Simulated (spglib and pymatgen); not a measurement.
## Tl structure problem

Space group R-3m, hexagonal axes (No. 166); a = b = 3.5621 Å, c = 24.7213 Å, α = β = 90.00°, γ = 120.00°

| atom | site | symmetry | x | y | z |
|---|---|---|---|---|---|
| Tl | 3a | -3m | 0.0000 | 0.0000 | 0.0000 |
| Tl | 6c | 3m | 0.0000 | 0.0000 | 0.2209 |

Q: List the strongest reflections for Cu Kα radiation (λ = 1.54184 Å).

A: Simulated powder pattern, Cu Kα, λ = 1.54184 Å (kinematic, ideal powder, no thermal factors, no anomalous dispersion; the 30 strongest lines at most, above 1 %, up to 2θ = 90°):

```json
[
 {"2θ (°)": "29.17", "d (Å)": "3.061", "I/Imax (%)": "39", "hkl": "(1 0 -1 1)"},
 {"2θ (°)": "29.85", "d (Å)": "2.993", "I/Imax (%)": "15", "hkl": "(0 1 -1 2)"},
 {"2θ (°)": "32.44", "d (Å)": "2.760", "I/Imax (%)": "100", "hkl": "(1 0 -1 4)"},
 {"2θ (°)": "32.60", "d (Å)": "2.747", "I/Imax (%)": "48", "hkl": "(0009)"},
 {"2θ (°)": "34.26", "d (Å)": "2.617", "I/Imax (%)": "93", "hkl": "(0 1 -1 5)"},
 {"2θ (°)": "38.76", "d (Å)": "2.323", "I/Imax (%)": "8.4", "hkl": "(1 0 -1 7)"},
 {"2θ (°)": "41.36", "d (Å)": "2.183", "I/Imax (%)": "13", "hkl": "(0 1 -1 8)"},
 {"2θ (°)": "47.11", "d (Å)": "1.929", "I/Imax (%)": "13", "hkl": "(1 0 -1 10)"},
 {"2θ (°)": "50.23", "d (Å)": "1.816", "I/Imax (%)": "3.2", "hkl": "(0 1 -1 11)"},
 {"2θ (°)": "51.30", "d (Å)": "1.781", "I/Imax (%)": "41", "hkl": "(1 1 -2 0)"},
 {"2θ (°)": "56.88", "d (Å)": "1.619", "I/Imax (%)": "19", "hkl": "(1 0 -1 13)"},
 {"2θ (°)": "60.10", "d (Å)": "1.539", "I/Imax (%)": "5.3", "hkl": "(0 2 -2 1)"},
 {"2θ (°)": "60.40", "d (Å)": "1.532", "I/Imax (%)": "20", "hkl": "(0 1 -1 14)"},
 {"2θ (°)": "60.49", "d (Å)": "1.531", "I/Imax (%)": "2.1", "hkl": "(2 0 -2 2)"},
 {"2θ (°)": "62.01", "d (Å)": "1.497", "I/Imax (%)": "16", "hkl": "(0 2 -2 4)"},
 {"2θ (°)": "62.11", "d (Å)": "1.494", "I/Imax (%)": "47", "hkl": "(1 1 -2 9)"},
 {"2θ (°)": "63.14", "d (Å)": "1.472", "I/Imax (%)": "17", "hkl": "(2 0 -2 5)"},
 {"2θ (°)": "66.10", "d (Å)": "1.414", "I/Imax (%)": "1.8", "hkl": "(0 2 -2 7)"},
 {"2θ (°)": "67.84", "d (Å)": "1.381", "I/Imax (%)": "1.8", "hkl": "(1 0 -1 16)"},
 {"2θ (°)": "67.92", "d (Å)": "1.380", "I/Imax (%)": "3.0", "hkl": "(2 0 -2 8)"},
 {"2θ (°)": "68.29", "d (Å)": "1.373", "I/Imax (%)": "5.9", "hkl": "(0 0 0 18)"},
 {"2θ (°)": "71.76", "d (Å)": "1.315", "I/Imax (%)": "2.0", "hkl": "(0 1 -1 17)"},
 {"2θ (°)": "72.19", "d (Å)": "1.309", "I/Imax (%)": "3.8", "hkl": "(0 2 -2 10)"},
 {"2θ (°)": "80.04", "d (Å)": "1.199", "I/Imax (%)": "3.5", "hkl": "(1 0 -1 19)"},
 {"2θ (°)": "80.11", "d (Å)": "1.198", "I/Imax (%)": "7.4", "hkl": "(0 2 -2 13)"},
 {"2θ (°)": "82.89", "d (Å)": "1.165", "I/Imax (%)": "4.5", "hkl": "(2 1 -3 1)"},
 {"2θ (°)": "83.16", "d (Å)": "1.162", "I/Imax (%)": "8.5", "hkl": "(2 0 -2 14)"},
 {"2θ (°)": "84.57", "d (Å)": "1.146", "I/Imax (%)": "14", "hkl": "(2 1 -3 4)"},
 {"2θ (°)": "85.58", "d (Å)": "1.135", "I/Imax (%)": "15", "hkl": "(1 2 -3 5)"},
 {"2θ (°)": "89.93", "d (Å)": "1.091", "I/Imax (%)": "3.1", "hkl": "(1 2 -3 8)"}
]
```

Coordinates from mp-972351 of the Materials Project (computed, not measured). Worked out with spglib and pymatgen to 0.01 Å.
